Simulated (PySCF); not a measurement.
Gas-phase reaction: AlHCl2 + HCl → AlCl3 + H2

Energies from PySCF, thermal terms from the rigid-rotor harmonic-oscillator model, ideal gas at 1 bar. † marks an energy on the PBE0/def2-TZVP geometry and frequencies; other levels use their own. 6-31G* has spherical d functions here. All species are closed-shell singlets. B3LYP is the form with VWN-RPA correlation. AlHCl2: computed as isolated molecules; such fragments, hydroxides, amides, oligomers or adducts are transient or little studied in the gas. The harmonic model lacks anharmonicity and excited electronic states, which grow with temperature; levels with a mode under 35 cm⁻¹ are left out.

```
level               ΔE electronic, kJ  ΔH°(298 K), kJ  ΔS°(298 K), J/K  ΔG°(800 K), kJ
------------------  -----------------  --------------  ---------------  --------------
B3LYP/6-31G*                     -135            -137              -32            -114
B3LYP/def2-TZVP†                 -127            -130              -32            -107
BLYP/def2-TZVP†                  -126            -128              -32            -106
HF/6-31G*                        -128            -131              -32            -108
PBE/def2-SVP                     -128            -130              -31            -108
PBE0/def2-TZVP                   -129            -131              -32            -109
ωB97M-V/def2-TZVP†               -134            -136              -32            -114
ωB97X-V/def2-TZVP†               -132            -134              -32            -112
```
ΔH° is lowest at B3LYP/6-31G* and highest at BLYP/def2-TZVP†. No reference value is set beside these.
